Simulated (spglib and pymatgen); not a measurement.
Here is the system:

```yaml
crystal:
  lattice:
    - [6.14930, 0.00000, 0.00000]
    - [-3.07465, 5.32545, 0.00000]
    - [0.00000, 0.00000, 4.60484]
  atoms:
    - { symbol: Rb, position: [0.33333, 0.66667, 0.70418] }
    - { symbol: Rb, position: [0.66667, 0.33333, 0.29582] }
    - { symbol: Nb, position: [0.00000, 0.00000, 0.00000] }
    - { symbol: F, position: [0.83781, 0.16219, 0.77754] }
    - { symbol: F, position: [0.16219, 0.83781, 0.22246] }
    - { symbol: F, position: [0.83781, 0.67562, 0.77754] }
    - { symbol: F, position: [0.16219, 0.32438, 0.22246] }
    - { symbol: F, position: [0.32438, 0.16219, 0.77754] }
    - { symbol: F, position: [0.67562, 0.83781, 0.22246] }
```

**Question.** Find the space group, the conventional cell and the occupied Wyckoff positions.

**Answer.** Trigonal, point group -3m, Pearson symbol hP9; the primitive cell holds 9 atoms. Sites, in one of the equivalent choices of origin:

Space group P-3m1 (No. 164); a = b = 6.1493 Å, c = 4.6048 Å, α = β = 90.00°, γ = 120.00°

```tsv
atom	site	symmetry	x	y	z
Rb	2d	3m.	0.6667	0.3333	0.2958
Nb	1a	-3m.	0.0000	0.0000	0.0000
F	6i	.m.	0.1622	0.3244	0.2225
```

Coordinates from mp-8994 of the Materials Project (computed, not measured). Analysis: spglib and pymatgen, 0.01 Å.
